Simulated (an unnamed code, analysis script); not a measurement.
# Fixed-spin-moment curve of FeSb

Aim: the energy of FeSb as its total moment is fixed at a series of values, and its answer to a field.

Main program and level: unnamed code; PBE, PAW set soft_2.

The database entry behind the starting cell differs from later determinations by our own check (0.1 to 0.3 % short, probably kX units), so it need not match the best structure at ambient conditions.

**1. The structure**

Symmetry: P6_3/mmc, No. 194, hexagonal system. The conventional cell has a = 4.060 Å, b = 4.060 Å, c = 5.130 Å, α = 90.00°, β = 90.00°, γ = 120.00°. Fe has 2 Fe at 2.56 Å and 6 Sb at 2.67 Å nearest. Sb has 6 Fe at 2.67 Å nearest. Farther neighbours are not listed.

As a file:

```cif
data_structure
_symmetry_space_group_name_H-M 'P6_3/mmc'
_symmetry_Int_Tables_number 194
_cell_length_a 4.0600
_cell_length_b 4.0600
_cell_length_c 5.1300
_cell_angle_alpha 90.000
_cell_angle_beta 90.000
_cell_angle_gamma 120.000
_cell_volume 73.23
loop_
_atom_site_label
_atom_site_type_symbol
_atom_site_symmetry_multiplicity
_atom_site_Wyckoff_symbol
_atom_site_fract_x
_atom_site_fract_y
_atom_site_fract_z
_atom_site_occupancy
Fe1 Fe 2 a 0.00000 0.00000 0.00000 1
Sb1 Sb 2 c 0.33333 0.66667 0.25000 1
```

The cell of this run holds 4 atoms, 2 of them with a starting moment; values «a cell» refer to the cell of the run in question.

**2. Two spin channels first**

First a free collinear run, to see which state the typed moments lead to.

input.yaml reads:

```yaml
crystal:
  lattice:
    - [4.06, 0.0, 0.0]
    - [-2.03, 3.5160631394, 0.0]
    - [0.0, 0.0, 5.13]
  atoms:
    - { symbol: Fe, position: [0.0, 0.0, 0.0], spin: 2.8 }
    - { symbol: Fe, position: [0.0, 0.0, 0.5], spin: 2.8 }
    - { symbol: Sb, position: [0.3333333333, 0.6666666667, 0.25] }
    - { symbol: Sb, position: [0.6666666667, 0.3333333333, 0.75] }
magnetization:
  spin_polarized: true
kpoints:
  mp_grid: { grid: [10, 10, 8] }
hamiltonian:
  xc: pbe
scf:
  occupations: { method: fermi_dirac, width: 0.05 }
  max_iter: 120
  convergence: { dr2_threshold: 1.0e-08 }
output:
  write_density: true
  write_potential: true
  elf: true
  volumetric_format: npy
```

The run is started by

```
$ dft run input.yaml --threads 1 --pin off --max-ram 2560MiB --backend cpu --events-out ev --progress --plain --runs-dir out
```

Numbers of over 12 decimals in the logs are rounded to 6 here.

What it wrote:

```text
Engine: dft, aarch64-unknown-linux-gnu
Pseudopotentials: kind: paw
Pseudopotential: Fe, paw, valence charge 16, recommended cutoff 420 eV (normal), Fe.paw
Pseudopotential: Sb, paw, valence charge 15, recommended cutoff 420 eV (normal), Sb.paw
Functional definition: PBE
  parameter kappa = 0.804
  parameter beta = 0.066725
  exchange = pbe_x(kappa = kappa, mu = beta*pi^2/3)
  correlation = pbe_c(beta = beta)
Crystal: 4 atoms, lattice volume = 73.232 Å³
Basis set: ecut = 420 eV, 1421 PW (Γ)
Bands: 41, of which v1, the nominal top of the filled ones, is band 31 counted from 1 (30 counted from 0)
Symmetry: 24 space group operations
Space group: P63/mmc (ITA 194), of the structure as read, at distance tolerance 4.2e-5 Å
Magnetic group: BNS 194.263 (UNI 1493), of the structure as read, at distance tolerance 4.2e-5 Å
k-points: 70 of 800
Non-local potential: Fe, projectors of the file, l = 0: 3, l = 1: 2, l = 2: 3, l = 3: 1
Non-local potential: Sb, projectors of the file, l = 0: 2, l = 1: 2, l = 2: 2, l = 3: 2
PAW form: soft (Blöchl's): semilocal exchange-correlation on the pseudo side does not see the compensation charge
PAW one-centre angular grid: Fe, 590 points (default); XC on 64 Gauss nodes
PAW one-centre angular grid: Sb, 590 points (default); XC on 64 Gauss nodes
Initial density: superposition of atomic densities (chi_scale 0.1, normalization cell)
Starting moments: Σ|m| = 5.6 μB on 2 of 4 sites
Initial wavefunctions: pseudopotential atomic-orbital guess
Functional: x = pbe(κ = 0.804, μ = 0.219515), c = pbe(β = 0.066725)
iter 1 solved again at ethr=1.95e-3 eV; its pass at ethr=3.10e-3 eV (dr2=1.21e0 eV) is discarded
SCF iter   1: F=—  HF=-21927.882746 eV  |F-HF|=—  |Δ(HF+E_count)|=         —  Δρ=3.94e-2 (↑3.94e-2 ↓3.67e-2)  dr2=1.23e0  dr2_m=7.61e-1  M=3.903 μB ∫|m|=4.467 μB  β_m=0.30  ethr=1.95e-3  ⟨swp⟩=1.1  Hψ=29603  notcnv=0
Mixer restart at iter 1: flushing history
preconditioner: auto → Kerker (q_TF=auto, 2.654 Å⁻¹)  [metal: Δε(μ)=0.004 eV  Ē_g=18.384 eV  σ=0.050 eV  W_gap=0.02  n_scr=22 (ndim 8)  ℏωp=29.4 eV  f_vac=0.000  D(μ)=4.90/eV (n_scr^D=52)]
spin=Collinear: Kerker preconditioning applied to the charge; magnetization (m = ρ↑ − ρ↓) channel mixes plain (no charge-response kernel on spin).
SCF iter   2: F=—  HF=-21928.528329 eV  |F-HF|=—  |Δ(HF+E_count)|=   6.46e-1  Δρ=3.59e-2 (↑2.73e-2 ↓3.59e-2)  dr2=1.22e0  dr2_m=5.36e-1  M=3.728 μB ∫|m|=4.322 μB  β_m=0.65  ethr=1.95e-3  ⟨swp⟩=2.0  Hψ=6908  notcnv=0
SCF iter   3: F=—  HF=-21929.938465 eV  |F-HF|=—  |Δ(HF+E_count)|=    1.41e0  Δρ=2.61e-2 (↑2.61e-2 ↓2.24e-2)  dr2=4.58e-1  dr2_m=3.27e-1  M=3.131 μB ∫|m|=3.783 μB  β_m=0.37  ethr=1.95e-3  ⟨swp⟩=3.0  Hψ=9880  notcnv=0  defer=118
SCF iter   4: F=—  HF=-21929.810683 eV  |F-HF|=—  |Δ(HF+E_count)|=   1.28e-1  Δρ=1.24e-2 (↑1.24e-2 ↓9.64e-3)  dr2=1.25e-1  dr2_m=6.25e-2  M=2.902 μB ∫|m|=3.545 μB  β_m=0.70  ethr=7.39e-4  ⟨swp⟩=2.1  Hψ=8124  notcnv=0  defer=389
SCF iter   5: F=—  HF=-21929.712258 eV  |F-HF|=—  |Δ(HF+E_count)|=         —  Δρ=7.86e-3 (↑5.02e-3 ↓7.86e-3)  dr2=9.36e-2  dr2_m=2.26e-3  M=2.785 μB ∫|m|=3.397 μB  β_m=0.70  ethr=2.02e-4  ⟨swp⟩=2.9  Hψ=9133  notcnv=0  defer=390
Mixer restart at iter 5: flushing history
SCF iter   6: F=—  HF=-21929.790697 eV  |F-HF|=—  |Δ(HF+E_count)|=   7.84e-2  Δρ=5.77e-3 (↑5.77e-3 ↓3.25e-3)  dr2=6.91e-3  dr2_m=1.13e-2  M=2.878 μB ∫|m|=3.494 μB  β_m=0.68  ethr=1.51e-4  ⟨swp⟩=2.2  Hψ=11879  notcnv=0  defer=395
SCF iter   7: F=—  HF=-21929.783204 eV  |F-HF|=—  |Δ(HF+E_count)|=   7.49e-3  Δρ=4.59e-3 (↑1.24e-3 ↓4.59e-3)  dr2=2.69e-2  dr2_m=2.30e-3  M=2.889 μB ∫|m|=3.504 μB  β_m=0.34  ethr=1.11e-5  ⟨swp⟩=2.0  Hψ=11054  notcnv=0  defer=395
SCF iter   8: F=—  HF=-21929.785484 eV  |F-HF|=—  |Δ(HF+E_count)|=   2.28e-3  Δρ=3.18e-3 (↑3.18e-3 ↓1.16e-3)  dr2=2.81e-3  dr2_m=2.39e-3  M=2.938 μB ∫|m|=3.560 μB  β_m=0.77  ethr=1.11e-5  ⟨swp⟩=2.0  Hψ=11085  notcnv=0  defer=395
SCF iter   9: F=—  HF=-21929.784513 eV  |F-HF|=—  |Δ(HF+E_count)|=   9.71e-4  Δρ=7.08e-4 (↑7.08e-4 ↓2.58e-4)  dr2=2.12e-4  dr2_m=9.65e-5  M=2.931 μB ∫|m|=3.556 μB  β_m=0.75  ethr=4.54e-6  ⟨swp⟩=2.0  Hψ=10821  notcnv=0  defer=391
SCF iter  10: F=—  HF=-21929.784381 eV  |F-HF|=—  |Δ(HF+E_count)|=   1.32e-4  Δρ=8.24e-5 (↑6.91e-5 ↓8.24e-5)  dr2=1.80e-5  dr2_m=1.48e-6  M=2.932 μB ∫|m|=3.558 μB  β_m=0.88  ethr=3.42e-7  ⟨swp⟩=2.0  Hψ=10096  notcnv=0  defer=391
SCF iter  11: F=—  HF=-21929.784382 eV  |F-HF|=—  |Δ(HF+E_count)|=   1.38e-6  Δρ=9.64e-5 (↑4.31e-5 ↓9.64e-5)  dr2=1.30e-5  dr2_m=5.53e-7  M=2.933 μB ∫|m|=3.560 μB  β_m=0.91  ethr=2.90e-8  ⟨swp⟩=2.0  Hψ=7570  notcnv=0  defer=391
SCF iter  12: F=—  HF=-21929.784384 eV  |F-HF|=—  |Δ(HF+E_count)|=   1.19e-6  Δρ=3.99e-5 (↑2.49e-5 ↓3.99e-5)  dr2=2.82e-6  dr2_m=4.31e-8  M=2.932 μB ∫|m|=3.559 μB  β_m=0.95  ethr=2.10e-8  ⟨swp⟩=2.0  Hψ=6402  notcnv=0  defer=391
SCF iter  13: F=—  HF=-21929.784384 eV  |F-HF|=—  |Δ(HF+E_count)|=   3.37e-8  Δρ=5.94e-6 (↑5.94e-6 ↓4.29e-6)  dr2=1.21e-8  dr2_m=1.43e-8  M=2.932 μB ∫|m|=3.558 μB  β_m=0.92  ethr=4.55e-9  ⟨swp⟩=2.0  Hψ=6847  notcnv=0  defer=391
SCF iter  14: F=-21929.784384 eV  HF=-21929.784384 eV  |F-HF|=3.42e-10  |Δ(HF+E_count)|=   2.88e-9  Δρ=1.65e-6 (↑1.04e-6 ↓1.65e-6)  dr2=1.10e-9  dr2_m=9.82e-10  M=2.932 μB ∫|m|=3.558 μB  ethr=1.61e-11  ⟨swp⟩=6.8  Hψ=23129  notcnv=0
SCF 1 converged in 14 iterations: F = -21929.784384 eV  dr2 = 1.10e-9
  greatest PAW one-centre occupation: 1.002 electrons in one spin orbital (limit 2), on the Fe atom at site 0 (counted from 0), in its partial waves of l = 1
SCF converged after 14 iterations
Magnetization: 2.9318 μB (32.4659 up, 29.5341 down)
Absolute magnetization: 3.5597 μB (∫|ρ↑−ρ↓|, with the PAW one-centre terms)
Spin contamination: 0.1160 ħ² per cell (⟨S²⟩ above its minimum at these occupations)
Per-site moments (μB) at R_I (Å): [(1.588968, 1.0580625), (1.588968, 1.0580625), (-0.068025, 1.102181), (-0.068025, 1.102181)]
Free energy (F): -21929.784384 eV
Harris-Foulkes:  -21929.784384 eV  (|F-HF|=3.42e-10)
Internal energy: -21929.745456 eV  (E = F + TS)
E sigma→0 (E₀):  -21929.764920 eV
Entropy (-TS):   -0.038928 eV (-9.732 meV/atom)
Fermi energy:    14.267190 eV
--- Per-component energies (eV) ---
  E_band       = -762.787021
  E_kinetic    = 1120.205667
  E_local      = -7976.641255  (includes V_loc(G=0)·N_el)
  E_nonlocal   = 1168.160619
  E_hartree    = 3510.549847
  E_xc         = -512.636517
  E_vxc        = -496.408489  (∫ρ·V_xc dr)
  E_paw        = -11890.405942  (= ΣΔE_a)
  E_vpaw       = -1599.204334  (= ΣTr[D̂ρ^β])
  E_aug_tail   = 0.001692  (compensation charges beyond the density's cutoff)
  E_ewald      = -7348.979566
  E_smearing   = -0.038928  (= −TS)
  E_closure    = 0.000000  (closes the sum)
  Σ components = -21929.784384   (vs F -21929.784384, Δ=0.00e0)
--- Band table (eV; the first three rows and the last of 140) ---
  k-point 0 ↑: bands = [... 27 lower, 12.6548, 13.2309, 13.2309, 14.9064, 14.9064, 15.0469, 17.1040, 17.1040, ... 6 higher]
  k-point 1 ↑: bands = [... 27 lower, 12.5324, 13.1000, 13.1000, 14.8971, 15.1335, 15.1335, 17.0914, 17.0914, ... 6 higher]
  k-point 2 ↑: bands = [... 27 lower, 12.1937, 12.8656, 12.8656, 14.5803, 15.6271, 15.6271, 16.6889, 17.0388, ... 6 higher]
  k-point 69 ↓: bands = [... 27 lower, 13.6165, 14.0727, 14.0727, 14.6648, 14.6648, 14.9505, 14.9505, 19.0906, ... 6 higher]
```

Run time: 32 s. Hardware: 1 thread of Arm Neoverse V2, shared host; peak memory 0.58 GiB.

Spin moment in the atom's sphere by atom:

```tsv
atom	spin moment in the atom's sphere (μB)
Fe1	1.59
Fe2	1.59
Sb3	-0.07
Sb4	-0.07
```

Tables count atoms from 1; parts of the log count from 0.

The run ends ferromagnetic, with a net moment of 2.93 μB a cell. Only this order was typed.

Spin density in the ac plane at fractional y = 0.000, with atoms of Fe within 0.2 Å of it.

Ten even steps from '0' (0.0 e/Å³) to '9' (3.4 e/Å³), each cell a mean:
```
63000000000014
11000000000001
00000000000000
00000000000000
00000000000000
00000000000000
21000000000001
74000000000015
94000000000016
32000000000013
00000000000000
00000000000000
00000000000000
00000000000000
00000000000000
43000000000013
95000000000016
```
Columns run along a (4.1 Å), rows up along c (5.1 Å). Atoms in or near the plane, at fractional coordinates: Fe at (0.00, 0.00), Fe at (0.00, 0.50).

Valence density in the ac plane at fractional y = 0.000, with atoms of Fe within 0.2 Å of it. It is the smooth field of the valence electrons, not physical close to the nuclei.

Ten steps, logarithmic in the rise over the least value, from '0' (0 e/Å³) to '9' (30 e/Å³), each cell a mean:
```
97410000000268
65210000000146
22100000000012
10000000000001
11000000000001
32100000000012
75310000000146
98410000000268
98520000000269
86310000000157
43100000000024
11000000000001
00000000000000
21000000000011
54100000000124
87410000000257
98520000000269
```
Columns run along a (4.1 Å), rows up along c (5.1 Å). Atoms in or near the plane, at fractional coordinates: Fe at (0.00, 0.00), Fe at (0.00, 0.50).

ELF in the ac plane at fractional y = 0.000, with atoms of Fe within 0.2 Å of it. It is the smooth field of the valence electrons, not physical close to the nuclei.

Values, 17 rows by 14 columns, each cell a mean:
```
0.77 0.63 0.33 0.18 0.25 0.32 0.33 0.33 0.33 0.31 0.20 0.21 0.45 0.68
0.51 0.40 0.21 0.18 0.32 0.39 0.39 0.38 0.39 0.38 0.25 0.17 0.27 0.44
0.24 0.20 0.19 0.29 0.43 0.45 0.40 0.38 0.42 0.45 0.39 0.26 0.18 0.21
0.27 0.28 0.33 0.42 0.49 0.46 0.38 0.37 0.41 0.47 0.48 0.39 0.30 0.27
0.25 0.26 0.31 0.41 0.49 0.46 0.38 0.37 0.41 0.47 0.47 0.38 0.28 0.26
0.27 0.22 0.18 0.26 0.41 0.44 0.40 0.38 0.42 0.44 0.36 0.23 0.18 0.23
0.55 0.43 0.22 0.17 0.30 0.38 0.38 0.37 0.38 0.37 0.24 0.17 0.30 0.48
0.80 0.66 0.36 0.19 0.24 0.31 0.32 0.32 0.32 0.30 0.20 0.22 0.48 0.71
0.85 0.71 0.39 0.20 0.23 0.30 0.31 0.30 0.31 0.29 0.19 0.23 0.52 0.76
0.65 0.52 0.27 0.17 0.28 0.35 0.36 0.35 0.36 0.34 0.22 0.18 0.36 0.57
0.35 0.27 0.17 0.21 0.37 0.42 0.40 0.39 0.41 0.42 0.31 0.19 0.19 0.30
0.22 0.22 0.26 0.37 0.47 0.45 0.39 0.37 0.41 0.47 0.44 0.34 0.23 0.22
0.30 0.31 0.36 0.44 0.50 0.46 0.38 0.36 0.41 0.48 0.49 0.42 0.34 0.31
0.22 0.20 0.23 0.34 0.45 0.45 0.39 0.38 0.42 0.46 0.42 0.30 0.20 0.21
0.38 0.29 0.17 0.20 0.36 0.42 0.40 0.39 0.41 0.41 0.30 0.18 0.20 0.32
0.71 0.57 0.30 0.18 0.26 0.34 0.35 0.34 0.35 0.33 0.21 0.19 0.40 0.62
0.86 0.72 0.40 0.20 0.23 0.30 0.30 0.30 0.31 0.29 0.19 0.24 0.53 0.77
```
Columns run along a (4.1 Å), rows up along c (5.1 Å). Atoms in or near the plane, at fractional coordinates: Fe at (0.00, 0.00), Fe at (0.00, 0.50).

**3. The same state on a denser mesh**

Levels at the Fermi energy are partly filled, so moments and energy differences can hang on the k-mesh, and the state is solved again on a denser one.

input.yaml, the sections that differ from step 2:

```yaml
crystal:
  lattice:
    - [4.06, 0.0, 0.0]
    - [-2.03, 3.5160631394, 0.0]
    - [0.0, 0.0, 5.13]
  atoms:
    - { symbol: Fe, position: [0.0, 0.0, 0.0], spin: 1.59 }
    - { symbol: Fe, position: [0.0, 0.0, 0.5], spin: 1.59 }
    - { symbol: Sb, position: [0.3333333333, 0.6666666667, 0.25] }
    - { symbol: Sb, position: [0.6666666667, 0.3333333333, 0.75] }
kpoints:
  mp_grid: { grid: [11, 11, 8] }
basis:
  ecutwfc: 420.0
checkpoint:
  read: start
  write: ck
  compress: false
  write_wavefunctions: false
  write_every: 100000
# magnetization, hamiltonian, scf: as in step 2
# output: removed
```

The run is started by

```
$ dft run input.yaml --threads 2 --pin off --max-ram 5120MiB --backend cpu --events-out ev --progress --plain --runs-dir out
```

What it wrote:

```text
[...]
Absolute magnetization: 3.5738 μB (∫|ρ↑−ρ↓|, with the PAW one-centre terms)
[...]
Per-site moments (μB) at R_I (Å): [(1.595292, 1.0580625), (1.595292, 1.0580625), (-0.068360, 1.102181), (-0.068360, 1.102181)]
Free energy (F): -21929.783445 eV
[...]
Internal energy: -21929.742905 eV  (E = F + TS)
E sigma→0 (E₀):  -21929.763175 eV
Entropy (-TS):   -0.040540 eV (-10.135 meV/atom)
Fermi energy:    14.269179 eV
[...]
[key lines of the parts left out:]
SCF converged after 7 iterations
Magnetization: 2.9429 μB (32.4714 up, 29.5286 down)
```

The job ended after 9.2 s (2 threads; peak memory 0.59 GiB).

Spin moment in the atom's sphere by atom:

```tsv
atom	spin moment in the atom's sphere (μB)
Fe1	1.60
Fe2	1.60
Sb3	-0.07
Sb4	-0.07
```

The run ends ferromagnetic, with a net moment of 2.94 μB a cell, against 2.93 μB on the first mesh.

**4. The non-magnetic reference**

The state without spin is the zero of E(M).

input.yaml, the sections that differ from step 3:

```yaml
crystal:
  lattice:
    - [4.06, 0.0, 0.0]
    - [-2.03, 3.5160631394, 0.0]
    - [0.0, 0.0, 5.13]
  atoms:
    - { symbol: Fe, position: [0.0, 0.0, 0.0] }
    - { symbol: Fe, position: [0.0, 0.0, 0.5] }
    - { symbol: Sb, position: [0.3333333333, 0.6666666667, 0.25] }
    - { symbol: Sb, position: [0.6666666667, 0.3333333333, 0.75] }
# kpoints, hamiltonian, scf, basis: as in step 3
# magnetization: removed
# checkpoint: removed
```

The run is started by

```
$ dft run input.yaml --threads 1 --pin off --max-ram 2560MiB --backend cpu --events-out ev --progress --plain --runs-dir out
```

What it wrote:

```text
[...]
Crystal: 4 atoms, lattice volume = 73.232 Å³
Basis set: ecut = 420 eV, 1421 PW (Γ)
Bands: 36, of which v1, the nominal top of the filled ones, is band 31 counted from 1 (30 counted from 0)
Symmetry: 24 space group operations
[...]
k-points: 80 of 968
[...]
SCF iter   1: F=—  HF=-21929.434466 eV  |F-HF|=—  |Δ(HF+E_count)|=         —  Δρ=5.68e-3  dr2=9.13e-3  ethr=1.77e-3  ⟨swp⟩=6.1  Hψ=10965  notcnv=0
[...]
SCF iter   8: F=-21929.432956 eV  HF=-21929.432956 eV  |F-HF|=2.47e-10  |Δ(HF+E_count)|=   5.10e-9  Δρ=1.42e-6  dr2=1.62e-9  ethr=1.61e-11  ⟨swp⟩=2.2  Hψ=5732  notcnv=0
SCF 1 converged in 8 iterations: F = -21929.432956 eV  dr2 = 1.62e-9
[...]
SCF converged after 8 iterations
Free energy (F): -21929.432956 eV
[...]
Internal energy: -21929.372312 eV  (E = F + TS)
E sigma→0 (E₀):  -21929.402634 eV
Entropy (-TS):   -0.060645 eV (-15.161 meV/atom)
Fermi energy:    14.137902 eV
[...]
```

The job ended after 6.7 s (1 thread; peak memory 0.45 GiB).

The free collinear run lies 350 meV below it.

**5. Without spin, levels printed**

Edit input.yaml of step 4 so:

```diff
@@ -20 +20,3 @@
   ecutwfc: 420.0
+output:
+  eigenvalues: true
```

What it wrote:

```text
[...]
Crystal: 4 atoms, lattice volume = 73.232 Å³
Basis set: ecut = 420 eV, 1421 PW (Γ)
Bands: 38, of which v1, the nominal top of the filled ones, is band 31 counted from 1 (30 counted from 0)
Symmetry: 24 space group operations
[...]
k-points: 80 of 968
[...]
--- Band table (eV; the first three rows and the last of 80) ---
  k-point 0: bands = [... 27 lower, 13.3339, 14.2168, 14.2168, 14.8967, 14.8967, 15.6513, 17.2659, 17.4704, ... 3 higher]
  k-point 1: bands = [... 27 lower, 13.1584, 14.0025, 14.0025, 15.2485, 15.2485, 15.4517, 17.4529, 17.4529, ... 3 higher]
  k-point 2: bands = [... 27 lower, 12.7327, 13.7241, 13.7241, 15.0437, 15.8421, 15.8421, 16.6275, 17.3862, ... 3 higher]
  k-point 79: bands = [... 27 lower, 13.1326, 13.3620, 13.3620, 13.9509, 13.9509, 14.2351, 14.2351, 18.8247, ... 3 higher]
[key lines of the parts left out:]
SCF converged after 8 iterations
Free energy (F): -21929.432956 eV
Fermi energy:    14.137905 eV
```

Elapsed: 7.1 s, on 1 thread; peak memory 0.45 GiB.

**6. Total moment fixed at 0.425 μB**

Two Fermi levels, one a spin, hold the total moment exactly, which reaches states that a free run would leave.

input.yaml, the sections that differ from step 5:

```yaml
crystal:
  lattice:
    - [4.06, 0.0, 0.0]
    - [-2.03, 3.5160631394, 0.0]
    - [0.0, 0.0, 5.13]
  atoms:
    - { symbol: Fe, position: [0.0, 0.0, 0.0], spin: 0.2125 }
    - { symbol: Fe, position: [0.0, 0.0, 0.5], spin: 0.2125 }
    - { symbol: Sb, position: [0.3333333333, 0.6666666667, 0.25] }
    - { symbol: Sb, position: [0.6666666667, 0.3333333333, 0.75] }
magnetization:
  spin_polarized: true
  initial_magnetization: 0.425
  spin_locking: { lock_magnetization: hard }
# kpoints, hamiltonian, scf, basis: as in step 5
# output: removed
```

What it wrote:

```text
[...]
Crystal: 4 atoms, lattice volume = 73.232 Å³
Basis set: ecut = 420 eV, 1421 PW (Γ)
Bands: 38, of which v1, the nominal top of the filled ones, is band 31 counted from 1 (30 counted from 0)
Symmetry: 24 space group operations
[...]
k-points: 80 of 968
[...]
Starting moments: Σ|m| = 0.425 μB on 2 of 4 sites
[...]
SCF iter  15: F=-21929.469654 eV  HF=-21929.469654 eV  |F-HF|=1.85e-9  |Δ(HF+E_count)|=   2.27e-9  Δρ=9.24e-7 (↑9.24e-7 ↓9.02e-7)  dr2=2.16e-9  dr2_m=2.59e-11  M=0.425 μB ∫|m|=0.835 μB  ethr=2.93e-12  ⟨swp⟩=1.0  Hψ=17926  notcnv=0
SCF 1 converged in 15 iterations: F = -21929.469654 eV  dr2 = 2.16e-9
[...]
Symmetry: 8 space group operations
k-points: 180 of 968
[...]
SCF iter   4: F=-21929.469654 eV  HF=-21929.469654 eV  |F-HF|=6.00e-10  |Δ(HF+E_count)|=   2.79e-9  Δρ=3.91e-7 (↑3.91e-7 ↓3.86e-7)  dr2=6.78e-10  dr2_m=1.55e-11  M=0.425 μB ∫|m|=0.835 μB  ethr=3.49e-12  ⟨swp⟩=1.0  Hψ=39763  notcnv=0
SCF 2 converged in 4 iterations: F = -21929.469654 eV  dr2 = 6.78e-10
[...]
SCF converged after 15 iterations
Stability checked in part: among states of this total moment the steps that led to this state did not find it unstable. No probe was made; neither looks for a lower state of another moment (fixed_total_moment; see scf.lower_state_search)
Magnetization: 0.4250 μB (31.2125 up, 30.7875 down)
Absolute magnetization: 0.8633 μB (∫|ρ↑−ρ↓|, with the PAW one-centre terms)
[...]
Per-site moments (μB) at R_I (Å): [(0.294755, 1.0580625), (0.294755, 1.0580625), (-0.029985, 1.102181), (-0.029985, 1.102181)]
Free energy (F): -21929.469654 eV
[...]
Internal energy: -21929.422247 eV  (E = F + TS)
E sigma→0 (E₀):  -21929.445951 eV
Entropy (-TS):   -0.047407 eV (-11.852 meV/atom)
Fermi energy:    14.137112 (↑ 13.981618, ↓ 14.292605) eV
[...]
```

Run time: 62 s. Hardware: 1 thread; peak memory 0.84 GiB.

The energy is -36.7 meV from the state without spin, and the largest site carries 0.295 μB.

**7. Total moment fixed at 0.85 μB**

input.yaml, the sections that differ from step 6:

```yaml
crystal:
  lattice:
    - [4.06, 0.0, 0.0]
    - [-2.03, 3.5160631394, 0.0]
    - [0.0, 0.0, 5.13]
  atoms:
    - { symbol: Fe, position: [0.0, 0.0, 0.0], spin: 0.425 }
    - { symbol: Fe, position: [0.0, 0.0, 0.5], spin: 0.425 }
    - { symbol: Sb, position: [0.3333333333, 0.6666666667, 0.25] }
    - { symbol: Sb, position: [0.6666666667, 0.3333333333, 0.75] }
magnetization:
  spin_polarized: true
  initial_magnetization: 0.85
  spin_locking: { lock_magnetization: hard }
# kpoints, hamiltonian, scf, basis: as in step 6
```

What it wrote:

```text
[...]
Crystal: 4 atoms, lattice volume = 73.232 Å³
Basis set: ecut = 420 eV, 1421 PW (Γ)
Bands: 38, of which v1, the nominal top of the filled ones, is band 31 counted from 1 (30 counted from 0)
Symmetry: 24 space group operations
[...]
k-points: 80 of 968
[...]
Starting moments: Σ|m| = 0.85 μB on 2 of 4 sites
[...]
Absolute magnetization: 1.4163 μB (∫|ρ↑−ρ↓|, with the PAW one-centre terms)
[...]
Per-site moments (μB) at R_I (Å): [(0.550842, 1.0580625), (0.550842, 1.0580625), (-0.049009, 1.102181), (-0.049009, 1.102181)]
Free energy (F): -21929.547510 eV
[...]
Internal energy: -21929.513951 eV  (E = F + TS)
E sigma→0 (E₀):  -21929.530730 eV
Entropy (-TS):   -0.033559 eV (-8.390 meV/atom)
Fermi energy:    14.132676 (↑ 13.939196, ↓ 14.326156) eV
[...]
[key lines of the parts left out:]
SCF converged after 14 iterations
Magnetization: 0.8500 μB (31.4250 up, 30.5750 down)
```

The job ended after 28 s (1 thread; peak memory 0.58 GiB).

The energy is -115 meV from the state without spin, and the largest site carries 0.551 μB.

(Part 1 of 2 ends here.)

[Logs and program files are shortened in this print: banners, set-up blocks, solver, clock and traceback lines can be left out without a mark of their own.]

[Logs are printed without paths, hosts, clocks, repeated set-up lines and the standing remarks that a program may print on its own settings, such as how far it seeks lower states.]

[Hosts, paths, dates, database ids (printed as entryN), source tags and the programs' standing remarks are cut or masked in the printed files.]
